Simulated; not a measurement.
**Sn2Ge (model cell, started as cuprite): a soft mode frozen in**

Wanted: the energy along a soft mode of Sn2Ge (model cell, started as cuprite) and the structure at the end.

Method: DFT LDA, scalar-relativistic, plane waves, PAW.

The structure was built from a prototype and need not be the compound's stable phase.

## 1. The structure

Symmetry: Pn-3m, No. 224, cubic system. Conventional cell: a = 5.876 Å, b = 5.876 Å, c = 5.876 Å, α = 90.00°, β = 90.00°, γ = 90.00°. Ge has 4 Sn at 2.54 Å nearest. Sn has 2 Ge at 2.54 Å nearest. Farther neighbours are not listed.

## 2. The dispersion

The cell comes from relaxations at this level that are not shown. Stability and thermal properties need the whole zone. Linear response on a 2×2×2 q mesh gives force constants as far as a supercell of that size would.

The input, input.yaml:

```yaml
crystal:
  lattice:
    - [5.87551948, 0.0, 0.0]
    - [0.0, 5.87551948, 0.0]
    - [0.0, 0.0, 5.87551948]
  atoms:
    - { symbol: Ge, position: [0.0, 0.0, 0.0] }
    - { symbol: Ge, position: [0.5, 0.5, 0.5] }
    - { symbol: Sn, position: [0.25, 0.25, 0.25] }
    - { symbol: Sn, position: [0.75, 0.75, 0.25] }
    - { symbol: Sn, position: [0.75, 0.25, 0.75] }
    - { symbol: Sn, position: [0.25, 0.75, 0.75] }
kpoints:
  mp_grid: { grid: [6, 6, 6] }
hamiltonian:
  xc: lda
scf:
  occupations: { method: methfessel_paxton, width: 0.2 }
output:
  eigenvalues: true
phonons:
  method: dfpt
  qmesh: [2, 2, 2]
  temperatures: { t_max: 1000, t_step: 50 }
  qpath:
    path:
      - [[0.0, 0.0, 0.0], [0.0, 0.5, 0.0], [0.5, 0.5, 0.0], [0.0, 0.0, 0.0], [0.5, 0.5, 0.5], [0.0, 0.5, 0.0]]
      - [[0.5, 0.5, 0.5], [0.5, 0.5, 0.0]]
    npoints: 10
```

The run is started by

```bash
> dft run input.yaml --threads 8 --pin off --max-ram 14336MiB --backend cpu --events-out ev --progress --plain --runs-dir out
```

Numbers of over 12 decimals in the logs are rounded to 6 here.

Log:

```text
Warning: phonons: the dynamical matrix that this run interpolates holds no multipole term above the dipole-dipole one, and a site of this crystal is no centre of inversion, so its interpolated transverse optical and acoustic branches and sound speeds can stay off near Gamma, and the density of states and the thermodynamics with them. What a run solves at a wave vector of phonons.qpoints, Gamma apart, where the deck admits one, is free of this, and under fd what a larger phonons.supercell samples
Engine: dft, aarch64-unknown-linux-gnu
Pseudopotentials: kind: paw
Pseudopotential: Ge, paw, valence charge 14, recommended cutoff 420 eV (normal), Ge.paw
Pseudopotential: Sn, paw, valence charge 14, recommended cutoff 420 eV (normal), Sn.paw
Functional definition: SPW92
  exchange = slater_x
  correlation = pw_c
Crystal: 6 atoms, lattice volume = 202.833 Å³
Basis set: ecut = 420 eV, 3911 PW (Γ), exchange–correlation on 80×80×80 points (8 copies of the dense FFT grid, shifted against one another)
Bands: 51, of which v1, the nominal top of the filled ones, is band 42 counted from 1 (41 counted from 0)
Symmetry: 48 space group operations
k-points: 20 of 216
Non-local potential: Ge, projectors of the file, l = 0: 2, l = 1: 2, l = 2: 3, l = 3: 1
Non-local potential: Sn, projectors of the file, l = 0: 2, l = 1: 2, l = 2: 2, l = 3: 2
PAW form: soft (Blöchl's): semilocal exchange-correlation on the pseudo side does not see the compensation charge
PAW frozen core: Ge, regenerated for the run's functional, and the local potential with it (the file was generated under x = pbe(κ = 0.804, μ = 0.219515), c = pbe(β = 0.066725))
PAW frozen core: Sn, regenerated for the run's functional, and the local potential with it (the file was generated under x = pbe(κ = 0.804, μ = 0.219515), c = pbe(β = 0.066725))
PAW one-centre angular grid: Ge, 590 points (default); XC on 64 Gauss nodes
PAW one-centre angular grid: Sn, 590 points (default); XC on 64 Gauss nodes
Initial density: superposition of atomic densities (neutral atoms: chi_scale 0, normalization atom), corrected by the library's trained network
Initial wavefunctions: pseudopotential atomic-orbital guess
Functional: x = slater, c = lda
SCF iter   1: F=—  HF=-31944.810495 eV  |F-HF|=—  |Δ(HF+E_count)|=         —  Δρ=5.28e-3  dr2=3.46e-2  ethr=1.77e-3  ⟨swp⟩=7.7  Hψ=4445  notcnv=0
preconditioner: auto → LDOS  [metal: Δε(μ)=0.083 eV  Ē_g=7.012 eV  σ=0.200 eV  W_gap=0.34  n_scr=32 (ndim 8)  ℏωp=12.8 eV  f_vac=0.012  D(μ)=3.43/eV (n_scr^D=18)  β→1.0]
SCF iter   2: F=—  HF=-31944.802613 eV  |F-HF|=—  |Δ(HF+E_count)|=   7.88e-3  S|Δr|=    0.00e0  Δρ=2.44e-3  dr2=9.16e-3  ethr=4.12e-5  ⟨swp⟩=2.0  Hψ=2041  notcnv=0
preconditioner: auto → Kerker (q_TF=auto, 2.355 Å⁻¹)  [metal: Δε(μ)=0.078 eV  Ē_g=7.015 eV  σ=0.200 eV  W_gap=0.32  n_scr=32 (ndim 8)  ℏωp=12.8 eV  f_vac=0.006  D(μ)=3.46/eV (n_scr^D=18)  β→0.5]
SCF iter   3: F=—  HF=-31944.796608 eV  |F-HF|=—  |Δ(HF+E_count)|=   6.00e-3  S|Δr|=    0.00e0  Δρ=6.52e-4  dr2=1.22e-3  ethr=1.09e-5  ⟨swp⟩=2.0  Hψ=1828  notcnv=0
SCF iter   4: F=—  HF=-31944.796375 eV  |F-HF|=—  |Δ(HF+E_count)|=   2.33e-4  S|Δr|=    0.00e0  Δρ=1.58e-4  dr2=6.88e-5  ethr=1.45e-6  ⟨swp⟩=2.0  Hψ=1163  notcnv=0
SCF iter   5: F=—  HF=-31944.796348 eV  |F-HF|=—  |Δ(HF+E_count)|=   2.74e-5  S|Δr|=    0.00e0  Δρ=5.69e-5  dr2=8.67e-6  ethr=8.20e-8  ⟨swp⟩=2.0  Hψ=1839  notcnv=0
SCF iter   6: F=—  HF=-31944.796342 eV  |F-HF|=—  |Δ(HF+E_count)|=   5.05e-6  S|Δr|=    0.00e0  Δρ=1.86e-5  dr2=7.44e-7  ethr=1.03e-8  ⟨swp⟩=2.0  Hψ=1844  notcnv=0
SCF iter   7: F=—  HF=-31944.796341 eV  |F-HF|=—  |Δ(HF+E_count)|=   1.38e-6  S|Δr|=    0.00e0  Δρ=4.85e-6  dr2=9.17e-8  ethr=8.86e-10  ⟨swp⟩=3.0  Hψ=1882  notcnv=0
SCF iter   8: F=—  HF=-31944.796341 eV  |F-HF|=—  |Δ(HF+E_count)|=   1.20e-8  S|Δr|=    0.00e0  Δρ=1.37e-6  dr2=6.05e-9  ethr=1.09e-10  ⟨swp⟩=2.6  Hψ=1782  notcnv=0
SCF iter   9: F=—  HF=-31944.796341 eV  |F-HF|=—  |Δ(HF+E_count)|=   2.87e-9  S|Δr|=    0.00e0  Δρ=3.42e-7  dr2=3.55e-10  ethr=7.20e-12  ⟨swp⟩=2.0  Hψ=1102  notcnv=0
SCF iter  10: F=—  HF=-31944.796341 eV  |F-HF|=—  |Δ(HF+E_count)|=  1.13e-10  S|Δr|=    0.00e0  Δρ=7.30e-8  dr2=1.38e-11  ethr=1.00e-12  ⟨swp⟩=1.0  Hψ=996  notcnv=0
SCF iter  11: F=-31944.796341 eV  HF=-31944.796341 eV  |F-HF|=3.64e-12  |Δ(HF+E_count)|=    0.00e0  S|Δr|=    0.00e0  Δρ=1.77e-8  dr2=7.73e-13  ethr=1.00e-12  ⟨swp⟩=12.4  Hψ=4933  notcnv=0
SCF 1 converged in 11 iterations: F = -31944.796341 eV  dr2 = 7.73e-13
  greatest PAW one-centre occupation: 0.998 electrons in one spin orbital (limit 2), on the Ge atom at site 1 (counted from 0), in its partial waves of l = 2
Initial density: read from a saved state, or passed on in memory by an earlier SCF of this step, an earlier step, the calling program or the single point that the run made first
iter 1 solved again at ethr=1.74e-7 eV; its pass at ethr=3.10e-3 eV (dr2=1.47e-4 eV) is discarded
SCF iter   1: F=—  HF=-31944.796344 eV  |F-HF|=—  |Δ(HF+E_count)|=         —  Δρ=6.05e-7  dr2=7.99e-10  ethr=1.74e-7  ⟨swp⟩=3.9  Hψ=6994  notcnv=0
eigensolver tolerance schedule: the retry pair's looser diagonalisation over-reported the residual by 183352.30 of it (diagonalisation noise at an unbounded share of the residual, at the tolerance the schedule requests for it); recorded, not acted on — ethr = c·dr2/N_el stays at c = 1.0e-1
preconditioner: auto → Kerker (q_TF=auto, 2.355 Å⁻¹)  [metal: Δε(μ)=0.078 eV  Ē_g=7.015 eV  σ=0.200 eV  W_gap=0.32  n_scr=32 (ndim 8)  ℏωp=12.8 eV  f_vac=0.005  D(μ)=3.44/eV (n_scr^D=18)]
SCF iter   2: F=—  HF=-31944.796341 eV  |F-HF|=—  |Δ(HF+E_count)|=   2.89e-6  S|Δr|=    0.00e0  Δρ=4.56e-7  dr2=3.98e-10  ethr=1.00e-12  ⟨swp⟩=4.2  Hψ=2989  notcnv=0
SCF iter   3: F=—  HF=-31944.796341 eV  |F-HF|=—  |Δ(HF+E_count)|=  3.71e-10  S|Δr|=    0.00e0  Δρ=2.38e-7  dr2=1.23e-10  ethr=1.00e-12  ⟨swp⟩=2.0  Hψ=1242  notcnv=0
SCF iter   4: F=—  HF=-31944.796341 eV  |F-HF|=—  |Δ(HF+E_count)|=  1.09e-10  S|Δr|=    0.00e0  Δρ=1.23e-7  dr2=3.59e-11  ethr=1.00e-12  ⟨swp⟩=1.0  Hψ=1020  notcnv=0
SCF iter   5: F=—  HF=-31944.796341 eV  |F-HF|=—  |Δ(HF+E_count)|=  1.09e-11  S|Δr|=    0.00e0  Δρ=9.82e-8  dr2=2.08e-11  ethr=1.00e-12  ⟨swp⟩=1.0  Hψ=1020  notcnv=0
SCF iter   6: F=-31944.796341 eV  HF=-31944.796341 eV  |F-HF|=1.46e-11  |Δ(HF+E_count)|=  1.09e-11  S|Δr|=    0.00e0  Δρ=6.30e-8  dr2=8.50e-12  ethr=1.00e-12  ⟨swp⟩=4.3  Hψ=3257  notcnv=0
SCF 2 converged in 6 iterations: F = -31944.796341 eV  dr2 = 8.50e-12
phonons: the bands overlap, so this run is a metal and interpolates without the dipole-dipole term. If the crystal is really an insulator or semiconductor, its LO-TO splitting is missing
NSCF: frozen V_eff on 20 k-points
NSCF: frozen V_eff on 68 k-points
DFPT response loops at q = (0, 0, 0) (fractional): preconditioner auto → Kerker (q_TF=auto, 2.355 Å⁻¹) (partly filled bands, converged f_vac=0.005); β = 1.00, the filter's whole step (`scf.mixing.beta` (0.50) is not read by the response loops under this deck's `scf.mixing.preconditioner`; to damp them name `kerker` or `kerker_dos`, under which they read `scf.mixing.beta`, and type it under 1.00, their step now; both keys bind the ground state too); Broyden in place of MSR1
NSCF: frozen V_eff on 224 k-points
DFPT response loops at q = (0, 0, -0.5) (fractional): mixed as the last ones told, above
NSCF: frozen V_eff on 224 k-points
DFPT response loops at q = (0, -0.5, -0.5) (fractional): mixed as the last ones told, above
NSCF: frozen V_eff on 136 k-points
DFPT response loops at q = (-0.5, -0.5, -0.5) (fractional): mixed as the last ones told, above
SCF converged after 11 iterations
Stability not checked: this state was not tested for a lower state beside it, because cold or Methfessel-Paxton smearing, or corrected tetrahedra, fill the levels in a way that the test cannot read (fill_not_monotonic; see scf.lower_state_search)
Free energy (F): -31944.796341 eV
Harris-Foulkes:  -31944.796341 eV  (|F-HF|=3.64e-12)
Internal energy: -31944.798334 eV  (E = F + TS)
E sigma→0 (E₀):  -31944.796839 eV
Entropy (-TS):   0.001993 eV (0.332 meV/atom)
Fermi energy:    6.352241 eV
--- Per-component energies (eV) ---
  E_band       = -939.088943
  E_kinetic    = 970.487407
  E_local      = -10338.623102  (includes V_loc(G=0)·N_el)
  E_nonlocal   = 727.397703
  E_hartree    = 5131.422977
  E_xc         = -1663.574410
  E_vxc        = -520.309354  (∫ρ·V_xc dr)
  E_paw        = -19854.162525  (= ΣΔE_a)
  E_vpaw       = -2040.888170  (= ΣTr[D̂ρ^β])
  E_aug_tail   = 0.000705  (compensation charges beyond the density's cutoff)
  E_ewald      = -6923.263336
  E_core_change = 5.516245  (= ΣΔE_core)
  E_smearing   = 0.001993  (= −TS)
  E_closure    = -0.000000  (closes the sum)
  Σ components = -31944.796341   (vs F -31944.796341, Δ=0.00e0)
--- Band table (eV; the first three rows and the last of 20) ---
  k-point 0: bands = [... 38 lower, 3.3862, 4.3290, 4.3290, 7.3759, 7.3759, 7.3759, 7.9379, 7.9379, ... 5 higher]
  k-point 1: bands = [... 38 lower, 4.4491, 4.4651, 4.6021, 6.9427, 6.9445, 6.9445, 7.9451, 8.1760, ... 5 higher]
  k-point 2: bands = [... 38 lower, 4.8051, 5.3192, 5.6480, 6.1354, 6.7092, 6.7092, 7.5279, 7.6582, ... 5 higher]
  k-point 19: bands = [... 38 lower, 4.6530, 6.2191, 6.2191, 6.2191, 8.4217, 8.4217, 8.4878, 8.4878, ... 5 higher]
--- Phonons (Γ-DFPT): 2 representative perturbations + reference (Σ response iterations 6) ---
  ASR residual: 4.185e-5 → 0.000e0 eV/Å²; symmetrization residual: 4.081e-6 eV/Å²
  ASR residual per site (eV/Å²): 2.64e-7 2.64e-7 4.18e-5 4.18e-5 4.18e-5 4.18e-5
  Γ frequencies (cm⁻¹): -85.07 -85.07 -85.07 -79.39 -79.39 -77.62 -77.62 -77.62 0.00 0.00 0.00 161.82 161.82 161.82 178.05 253.08 253.08 253.08
--- Phonons (arbitrary-q DFPT): 4 irreducible q on the 2×2×2 mesh ---
  q = [0.0000, 0.0000, 0.0000] (star 1, of the zone-centre solve; hermiticity 1.13e-6, symmetrization 7.73e-12): -85.07 -85.07 -85.07 -79.39 -79.39 -77.62 -77.62 -77.62 -0.00 0.00 0.00 161.82 161.82 161.82 178.05 253.08 253.08 253.08
  q = [0.0000, 0.0000, -0.5000] (star 3, 4 solved perturbations in 284 linear systems a pass and spin channel, the states on 112 of 216 k-point pairs; hermiticity 1.45e-6, symmetrization 2.10e-9): -89.53 -89.53 -80.21 -80.21 -76.99 -76.99 -62.12 -62.12 -33.25 -33.25 88.72 88.72 153.81 153.81 230.13 230.13 256.16 256.16
  q = [0.0000, -0.5000, -0.5000] (star 3, 4 solved perturbations in 284 linear systems a pass and spin channel, the states on 112 of 216 k-point pairs; hermiticity 2.30e-6, symmetrization 2.17e-9): -88.54 -88.54 -82.36 -82.36 -67.69 -67.69 -62.59 -62.59 -31.65 -31.65 86.11 86.11 150.79 150.79 226.33 226.33 250.82 250.82
  q = [-0.5000, -0.5000, -0.5000] (star 1, 2 solved perturbations in 108 linear systems a pass and spin channel, the states on 68 of 216 k-point pairs; hermiticity 4.27e-7, symmetrization 1.38e-9): -103.32 -103.32 -103.32 -65.31 -65.31 -65.31 -58.53 -58.53 -30.76 -30.76 -30.76 165.14 165.14 165.14 175.45 250.40 250.40 250.40
  sum rule: each row above includes the acoustic sum rule's correction from the zone centre's row sums; it moved no ω² by more than (0.38 cm⁻¹)²
  mesh force constants: q→R imaginary residual 2.77e-17; ASR residual 4.185e-5 → 0.000e0 eV/Å²; symmetrization residual 6.217e-15 eV/Å²
  interpolated dispersion: 62 rows × 18 modes
  density of states and harmonic sums: on the 12×12×12 q-mesh, interpolated from the force constants of a 2×2×2 supercell (no non-analytic term)
  largest difference from the sums on the solved wave vectors: F 7.07e-2 eV, S 9.06e-5 and C_V 2.13e-5 eV/K
  zero-point energy: 0.089249 eV/cell   skipped modes (ω ≤ 0): 846, of them read as no rigid motion or as one in doubt: 843 (1.002e1 modes/cell left out, lowest -103.32 cm⁻¹)   left out of the sums: 5.57e-1 of the cell's modes: C_V's classical limit lies that fraction below 3 k_B per atom; for a crystal, a wire or a layer, F and S can be off by more, and a phonons.interpolated_qmesh denser along its periods is the remedy for the sampling
```

Wall time 2.5 min (8 threads of Arm Neoverse V2, shared host); peak memory 3.1 GiB.

Numbers from this step:

```
volume per atom                                         : 33.81 Å³
gap on the k-mesh                                       : 0 eV
sum-rule residual before enforcement                    : 4.18e-5 eV/Å²
lowest frequency on the path                            : -103.3 cm⁻¹
point group                                             : m-3m
highest frequency on the path or at a solved wavevector : 256.2 cm⁻¹
highest optical mode at the zone centre (no LO-TO term) : 253.1 cm⁻¹
lowest optical zone-centre mode                         : -85.07 cm⁻¹
lowest mode on the q mesh (acoustic modes at Γ apart)   : -103.3 cm⁻¹
```

Frequencies (cm⁻¹) solved at each irreducible wavevector; negative means imaginary. Frequencies by wavevector, by row:

```
q in reciprocal lattice units  star  mode 1  mode 2  mode 3  mode 4  mode 16  mode 17  mode 18
                        0 0 0     1   -85.1   -85.1   -85.1   -79.4    253.1    253.1    253.1
                     0 0 -0.5     3   -89.5   -89.5   -80.2   -80.2    230.1    256.2    256.2
                  0 -0.5 -0.5     3   -88.5   -88.5   -82.4   -82.4    226.3    250.8    250.8
               -0.5 -0.5 -0.5     1  -103.3  -103.3  -103.3   -65.3    250.4    250.4    250.4
```

Interpolated from a 2×2×2 q mesh. The phonon branches at the labelled points (cm⁻¹):

```
    point  branch 1  branch 2  branch 3  branch 4  branch 15  branch 16  branch 17  branch 18
        Γ       -85       -85       -85       -79        178        253        253        253
  halfway       -88       -84       -81       -81        204        247        255        255
        X       -90       -90       -80       -80        230        230        256        256
  halfway       -88       -88       -84       -84        228        228        254        254
        M       -88       -88       -82       -82        226        226        251        251
  halfway       -86       -86       -85       -85        210        244        253        255
        Γ       -85       -85       -85       -79        178        253        253        253
  halfway       -93       -93       -78       -77        209        243        253        253
        R      -103      -103      -103       -65        176        250        250        250
  halfway       -97       -94       -83       -78        211        240        252        252
        X       -90       -90       -80       -80        230        230        256        256
jump to R      -103      -103      -103       -65        176        250        250        250
  halfway       -98       -98       -92       -72        202        244        251        251
        M       -88       -88       -82       -82        226        226        251        251
```

Symmetry leaves 4 wavevectors to solve. The lowest mode among them, the acoustic zeros apart, lies at q = (-0.5, -0.5, -0.5) and is imaginary, 103.3i cm⁻¹, so the energy falls along it.

## 3. The mode frozen in, largest atomic shift 0 Å

The mode followed lies at q = (0, 0, -0.5) with frequency 89.5i cm⁻¹ and is 2-fold degenerate, one of the unstable modes though not the softest. At small amplitude the distorted cell has space group no. 37 by a symmetry search on the positions. The undistorted cell that holds it gives the zero of energy on the same k mesh.

System of this step: Sn2Ge (model cell, started as cuprite). It takes space group Pn-3m (No. 224, cubic). Conventional cell: a = 5.876 Å, b = 5.876 Å, c = 5.876 Å, α = 90.00°, β = 90.00°, γ = 90.00°. Ge has 4 Sn at 2.54 Å nearest. Nearest to Sn lie 2 Ge at 2.54 Å. Farther neighbours are not listed.

The input, input.yaml:

```yaml
crystal:
  lattice:
    - [5.87551948, 0.0, 0.0]
    - [0.0, 5.87551948, 0.0]
    - [0.0, 0.0, 11.75103896]
  atoms:
    - { symbol: Ge, position: [0.0, 0.0, 0.5] }
    - { symbol: Ge, position: [0.0, 0.0, 0.0] }
    - { symbol: Ge, position: [0.5, 0.5, 0.25] }
    - { symbol: Ge, position: [0.5, 0.5, 0.75] }
    - { symbol: Sn, position: [0.25, 0.25, 0.125] }
    - { symbol: Sn, position: [0.25, 0.25, 0.625] }
    - { symbol: Sn, position: [0.75, 0.75, 0.125] }
    - { symbol: Sn, position: [0.75, 0.75, 0.625] }
    - { symbol: Sn, position: [0.75, 0.25, 0.375] }
    - { symbol: Sn, position: [0.75, 0.25, 0.875] }
    - { symbol: Sn, position: [0.25, 0.75, 0.375] }
    - { symbol: Sn, position: [0.25, 0.75, 0.875] }
kpoints:
  mp_grid: { grid: [6, 6, 4] }
hamiltonian:
  xc: lda
scf:
  occupations: { method: methfessel_paxton, width: 0.2 }
output:
  forces: true
  stress: true
  eigenvalues: true
```

Log:

```text
[...]
Crystal: 12 atoms, lattice volume = 405.666 Å³
Basis set: ecut = 420 eV, 7891 PW (Γ)
Bands: 101, of which v1, the nominal top of the filled ones, is band 84 counted from 1 (83 counted from 0)
Symmetry: 32 space group operations
[...]
k-points: 30 of 144
[...]
k-point 0: bands = [... 80 lower, 5.3854, 6.1773, 6.1773, 6.7452, 6.7452, 7.0289, 7.0289, 7.3128, ... 13 higher]
  k-point 1: bands = [... 80 lower, 5.5381, 5.9135, 5.9387, 6.7089, 6.7089, 7.0618, 7.0618, 7.1187, ... 13 higher]
  k-point 2: bands = [... 80 lower, 5.0682, 5.0682, 6.5524, 6.5524, 6.7780, 6.7780, 6.7780, 6.7780, ... 13 higher]
  k-point 29: bands = [... 80 lower, 5.7109, 5.7109, 6.5665, 6.5665, 7.3755, 7.3755, 8.0285, 8.0285, ... 13 higher]
[key lines of the parts left out:]
SCF converged after 8 iterations
Free energy (F): -63889.582600 eV
Fermi energy:    6.371088 eV
P = ⅓ Tr σ = 0.0713 GPa (0.713 kbar)
```

Run time: 9.5 s. Hardware: 8 threads; peak memory 2.3 GiB; 74 s of CPU time.

This step gave:

```yaml
pressure: 0.07131 GPa
energy_from_the_undistorted_cell: 0 meV/atom
```

The run ends at a pressure of 0.07 GPa.

## 4. The mode frozen in, largest atomic shift 0.6 Å

The atoms are moved along the unstable eigenvector, the largest shift by 0.6 Å, with the cell fixed.

The input, input.yaml:

```yaml
crystal:
  lattice:
    - [5.87551948, 0.0, 0.0]
    - [0.0, 5.87551948, 0.0]
    - [0.0, 0.0, 11.75103896]
  atoms:
    - { symbol: Ge, position: [0.0, 0.0, 0.5] }
    - { symbol: Ge, position: [0.0, 0.0, 0.0] }
    - { symbol: Ge, position: [0.5, 0.5, 0.25] }
    - { symbol: Ge, position: [0.5, 0.5, 0.75] }
    - { symbol: Sn, position: [0.2705649063, 0.2294350937, 0.125] }
    - { symbol: Sn, position: [0.2294350937, 0.2705649063, 0.625] }
    - { symbol: Sn, position: [0.7294350937, 0.7705649063, 0.125] }
    - { symbol: Sn, position: [0.7705649063, 0.7294350937, 0.625] }
    - { symbol: Sn, position: [0.8222087758, 0.3222087758, 0.375] }
    - { symbol: Sn, position: [0.6777912242, 0.1777912242, 0.875] }
    - { symbol: Sn, position: [0.1777912242, 0.6777912242, 0.375] }
    - { symbol: Sn, position: [0.3222087758, 0.8222087758, 0.875] }
kpoints:
  mp_grid: { grid: [6, 6, 4] }
hamiltonian:
  xc: lda
scf:
  occupations: { method: methfessel_paxton, width: 0.2 }
output:
  forces: true
  stress: true
  eigenvalues: true
```

Log:

```text
[...]
Crystal: 12 atoms, lattice volume = 405.666 Å³
Basis set: ecut = 420 eV, 7891 PW (Γ)
Bands: 101, of which v1, the nominal top of the filled ones, is band 84 counted from 1 (83 counted from 0)
Symmetry: 4 space group operations
[...]
k-points: 39 of 144 (time reversal used)
[...]
k-point 0: bands = [... 80 lower, 5.6804, 5.9401, 6.1711, 6.4135, 6.5348, 6.5411, 6.7076, 6.9370, ... 13 higher]
  k-point 1: bands = [... 80 lower, 5.3391, 5.8611, 5.9851, 6.3468, 6.4034, 6.8307, 7.0134, 7.1874, ... 13 higher]
  k-point 2: bands = [... 80 lower, 5.3972, 5.3972, 6.2854, 6.2854, 6.4980, 6.4980, 7.3161, 7.3161, ... 13 higher]
  k-point 38: bands = [... 80 lower, 5.9057, 5.9057, 6.6136, 6.6136, 7.3799, 7.3799, 7.4398, 7.4398, ... 13 higher]
[key lines of the parts left out:]
SCF converged after 7 iterations
Free energy (F): -63891.476841 eV
Fermi energy:    6.382134 eV
P = ⅓ Tr σ = -0.5839 GPa (-5.839 kbar)
```

It took 20 s on 8 threads; peak memory 2.3 GiB.

Numbers from this step:

```yaml
pressure: -0.5839 GPa
energy_from_the_undistorted_cell: -157.6 meV/atom
```

The energy, extrapolated to zero smearing, is -157.58 meV/atom against the undistorted cell.

The run ends at a pressure of -0.58 GPa, with forces up to 0.70 eV/Å.

(Part 1 of 2 ends here.)

[Logs are printed without paths, hosts, clocks, repeated set-up lines and the standing remarks that a program may print on its own settings, such as how far it seeks lower states.]

[Hosts, paths, dates, database ids (printed as entryN), source tags and the programs' standing remarks are cut or masked in the printed files.]
